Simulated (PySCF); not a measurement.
Gas-phase reaction: C2F5 + 3 F → 2 CF4

Method: PySCF energies plus ideal-gas RRHO corrections (1 bar). † marks an energy on the PBE0/def2-TZVP geometry and frequencies; other levels use their own. Open shells (unrestricted): C2F5 (multiplicity 2), F (multiplicity 2, electronic degeneracy 6); the rest are closed-shell singlets. Spin-orbit splitting is ignored; it lowers the true energy and changes the entropy of F. B3LYP is the form with VWN-RPA correlation. C2F5: computed as isolated molecules; such fragments, hydroxides, amides, oligomers or adducts are transient or little studied in the gas. The harmonic model lacks anharmonicity and excited electronic states, which grow with temperature; levels with a mode under 35 cm⁻¹ are left out. Internal rotation in C2F5 is treated as a harmonic vibration of one conformer, which makes the entropy rough.

```json
[
 {"level": "B3LYP/def2-TZVP†", "ΔE electronic, kJ": "-1183", "ΔH°(298 K), kJ": "-1169", "ΔS°(298 K), J/K": "-299", "ΔG°(1000 K), kJ": "-859"},
 {"level": "PBE/def2-SVP", "ΔE electronic, kJ": "-1319", "ΔH°(298 K), kJ": "-1306", "ΔS°(298 K), J/K": "-300", "ΔG°(1000 K), kJ": "-994"},
 {"level": "PBE/def2-TZVP†", "ΔE electronic, kJ": "-1255", "ΔH°(298 K), kJ": "-1241", "ΔS°(298 K), J/K": "-299", "ΔG°(1000 K), kJ": "-931"},
 {"level": "PBE0/def2-SVP†", "ΔE electronic, kJ": "-1245", "ΔH°(298 K), kJ": "-1231", "ΔS°(298 K), J/K": "-299", "ΔG°(1000 K), kJ": "-921"},
 {"level": "ωB97M-V/def2-TZVP†", "ΔE electronic, kJ": "-1225", "ΔH°(298 K), kJ": "-1212", "ΔS°(298 K), J/K": "-299", "ΔG°(1000 K), kJ": "-901"}
]
```
ΔH° is lowest at PBE/def2-SVP and highest at B3LYP/def2-TZVP†. No reference value is set beside these.
